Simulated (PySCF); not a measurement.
C₂H₈GeMg. Atoms are numbered in the order given.

```xyz
12

Mg     0.5036    -0.5671    -0.2520
C      1.6887    -1.8919    -1.3940
C      1.5865    -1.7472    -2.9226
H      1.4261    -2.9260    -1.0992
H      2.7422    -1.7675    -1.0776
H      1.8859    -0.7415    -3.2663
H      0.5577    -1.9110    -3.2883
H      2.2290    -2.4667    -3.4638
Ge    -0.9562     1.0645     1.1456
H     -1.0009     0.7334     2.6641
H     -0.4885     2.5460     1.0840
H     -2.4490     1.1091     0.7132
```

Geometry optimised at B3LYP-D3(BJ)/def2-SVP. The structure was generated by enumeration; whether it is a known compound was not checked. Other conformers were not sampled.

All values below come from TDA-CAM-B3LYP/def2-SVPD (PySCF).

Vertical excitations. Gas-phase values at a fixed geometry.

Computed UV-visible absorptions:
```
state  energy (eV)  λ (nm)      f                            main pairs
-----  -----------  ------  -----  ------------------------------------
S1            4.47     277  0.004                        HOMO→LUMO 94 %
S2            4.51     275  0.005                      HOMO→LUMO+1 94 %
S3            5.09     244  0.523                      HOMO→LUMO+2 93 %
S4            5.95     208  0.075  HOMO→LUMO+3 51 %, HOMO−1→LUMO+2 44 %
S5            6.20     200  0.169                      HOMO−1→LUMO 93 %
S6            6.25     198  0.169                    HOMO−1→LUMO+1 93 %
S7            6.51     190  0.006  HOMO−1→LUMO+2 51 %, HOMO→LUMO+3 42 %
S8            6.81     182  0.009    HOMO→LUMO+4 61 %, HOMO→LUMO+5 22 %
S9            6.85     181  0.000    HOMO→LUMO+5 63 %, HOMO→LUMO+4 23 %
S10           7.18     173  0.004                      HOMO→LUMO+8 75 %
T1            4.02     308      0                      HOMO→LUMO+2 90 %
T2            4.10     302      0                        HOMO→LUMO 87 %
T3            4.13     300      0                      HOMO→LUMO+1 87 %
T4            5.25     236      0  HOMO−1→LUMO 67 %, HOMO−1→LUMO+2 10 %
```
Triplets are in the Tamm–Dancoff approximation.
